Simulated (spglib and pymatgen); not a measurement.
## CaFe(PO$_{3}$)$_{4}$: one structure

CaFe(PO3)4: monoclinic, a = 12.3996 Å, b = 8.7956 Å, c = 10.2634 Å, α = 90.00°, β = 118.56°, γ = 90.00°.

### Question
Give the spacings of the planes (-1 3 3) and (001) and the angle between them.

### Answer
d(-1 3 3) = 2.202 Å, d(001) = 9.015 Å, angle between normals 50.5°; both lie in the zone [310].

### Question
Compute d for (2 1 -2) and (102) and their interplanar angle.

### Answer
d(2 1 -2) = 4.192 Å, d(102) = 3.601 Å, angle between normals 110.0°; both lie in the zone [2 -6 -1].

### Question
Give the spacings of the planes (-1 2 0) and (1 -1 3) and the angle between them.

### Answer
d(-1 2 0) = 4.078 Å, d(1 -1 3) = 2.490 Å, angle between normals 119.8°; both lie in the zone [6 3 -1].

Coordinates from mp-1045812 of the Materials Project (computed, not measured). Analysis: spglib and pymatgen, 0.01 Å.
